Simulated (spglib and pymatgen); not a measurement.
```cif
data_Cu16In4Tb4
_chemical_formula_sum 'Tb4 In4 Cu16'
_space_group_name_H-M_alt 'F-43m'
_space_group_IT_number 216
_space_group_name_Hall 'F -4 2 3'
_cell_length_a 7.17827
_cell_length_b 7.17827
_cell_length_c 7.17827
_cell_angle_alpha 90.000
_cell_angle_beta 90.000
_cell_angle_gamma 90.000
loop_
_atom_site_label
_atom_site_type_symbol
_atom_site_symmetry_multiplicity
_atom_site_Wyckoff_symbol
_atom_site_fract_x
_atom_site_fract_y
_atom_site_fract_z
_atom_site_occupancy
Tb1 Tb 4 a 0.00000 0.00000 0.00000 1
In1 In 4 d 0.75000 0.75000 0.75000 1
Cu1 Cu 16 e 0.37534 0.37534 0.37534 1
```

### Question
Describe the stacking of atomic layers parallel to (001) and the surface mesh of an ideal cut.

### Answer
Surface mesh 5.076 Å × 5.076 Å, angle 90.0°, area 25.76 Å². The stacking repeats (up to a lateral shift) every 3.589 Å. Layers (atoms within 0.1 Å grouped), per mesh:

```csv
layer,height (Å),atoms,gap to next (Å)
1,0.00,Cu2,0.89
2,0.89,Tb,0.89
3,1.79,Cu2,0.90
4,2.69,In,0.90
```

Structure: Materials Project mp-22229, relaxed with DFT. By spglib and pymatgen, symprec 0.01 Å.
